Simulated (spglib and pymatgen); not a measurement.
Simulated powder pattern, Co Kα, λ = 1.79026 Å (kinematic, ideal powder, no thermal factors, no anomalous dispersion; the 14 strongest lines at most, above 1 %, up to 2θ = 90°):

```json
[
 {"2θ (°)": "30.40", "I/Imax (%)": "9.1"},
 {"2θ (°)": "37.18", "I/Imax (%)": "13"},
 {"2θ (°)": "38.24", "I/Imax (%)": "20"},
 {"2θ (°)": "40.70", "I/Imax (%)": "6.6"},
 {"2θ (°)": "43.09", "I/Imax (%)": "100"},
 {"2θ (°)": "43.97", "I/Imax (%)": "78"},
 {"2θ (°)": "44.90", "I/Imax (%)": "8.4"},
 {"2θ (°)": "50.01", "I/Imax (%)": "8.0"},
 {"2θ (°)": "55.56", "I/Imax (%)": "6.5"},
 {"2θ (°)": "61.50", "I/Imax (%)": "7.0"},
 {"2θ (°)": "63.26", "I/Imax (%)": "22"},
 {"2θ (°)": "79.00", "I/Imax (%)": "11"},
 {"2θ (°)": "79.62", "I/Imax (%)": "16"},
 {"2θ (°)": "85.95", "I/Imax (%)": "7.0"}
]
```

Which structure gives this pattern?
(A) Yb5Pd2, C2/c (No. 15), a = 16.3585 Å, b = 6.5568 Å, c = 7.5808 Å, α = γ = 90.00°, β = 97.37°
(B) Yb3Pd4, R-3, hexagonal axes (No. 148), a = b = 12.8983 Å, c = 5.8016 Å, α = β = 90.00°, γ = 120.00°
(C) YbZn, Pm-3m (No. 221), a = b = c = 3.6118 Å, α = β = γ = 90.00°
(D) YbPd3, Pm-3m (No. 221), a = b = c = 4.0837 Å, α = β = γ = 90.00°

B, Yb3Pd4, R-3, hexagonal axes (No. 148), a = b = 12.8983 Å, c = 5.8016 Å, α = β = 90.00°, γ = 120.00°

Other candidates: YbZn, DFT-relaxed, Materials Project mp-1703; Yb5Pd2, DFT-relaxed, Materials Project mp-1104397; YbPd3, DFT-relaxed, Materials Project mp-2391.

Coordinates from mp-1105057 of the Materials Project (computed, not measured). Analysis: spglib and pymatgen, 0.01 Å.
